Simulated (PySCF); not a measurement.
Gas-phase reaction: 2 GeHCl + 5 Ge2H6 = 4 Ge3H8 + 2 Cl

Computed with PySCF and rigid-rotor harmonic-oscillator thermochemistry at 1 bar. † marks an energy on the PBE0/def2-TZVP geometry and frequencies; other levels use their own. 6-31G* has spherical d functions here. Open shells (unrestricted): Cl (multiplicity 2); the rest are closed-shell singlets. Spin-orbit splitting is ignored; it lowers the true energy and changes the entropy of Cl. B3LYP is the form with VWN-RPA correlation. Ge: all electrons, no relativistic terms. GeHCl: computed as isolated molecules; such fragments, hydroxides, amides, oligomers or adducts are transient or little studied in the gas.

HF/6-31G* gives ΔH°(298 K) = 125 kJ.

### Question
What do PBE0/def2-SVP†, B3LYP/def2-TZVP†, r2SCAN/def2-TZVP† give?

### Answer
PBE0/def2-SVP†: 220 kJ; B3LYP/def2-TZVP†: 283 kJ; r2SCAN/def2-TZVP†: 225 kJ. For scale, ΔH°(298 K) is 125 kJ at this level, 262 kJ at ωB97M-V/def2-TZVP†, and runs from 125 to 317 kJ over the 18 levels computed († marks an energy on the PBE0/def2-TZVP geometry).
